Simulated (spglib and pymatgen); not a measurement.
## ScInCu4: one structure

```yaml
crystal:
  lattice:
    - [0.00000, 3.50601, 3.50601]
    - [3.50601, 0.00000, 3.50601]
    - [3.50601, 3.50601, 0.00000]
  atoms:
    - { symbol: Sc, position: [0.00000, 0.00000, 0.00000] }
    - { symbol: In, position: [0.25000, 0.25000, 0.25000] }
    - { symbol: Cu, position: [0.12455, 0.62515, 0.62515] }
    - { symbol: Cu, position: [0.62515, 0.12455, 0.62515] }
    - { symbol: Cu, position: [0.62515, 0.62515, 0.12455] }
    - { symbol: Cu, position: [0.62515, 0.62515, 0.62515] }
```

Q: Compute the reciprocal basis b1, b2, b3 (a_i·b_j = 2π δ_ij).

A: rows in 1/Å:
```
-0.8961   0.8961   0.8961
 0.8961  -0.8961   0.8961
 0.8961   0.8961  -0.8961
```

Zone volume 2.878 Å⁻³.

Q: How many irreducible k-points remain of a Γ-centred 11×11×11 mesh, with time reversal?

A: 56 of 1331.

Coordinates from mp-13240 of the Materials Project (computed, not measured). Analysis: spglib and pymatgen, 0.01 Å.
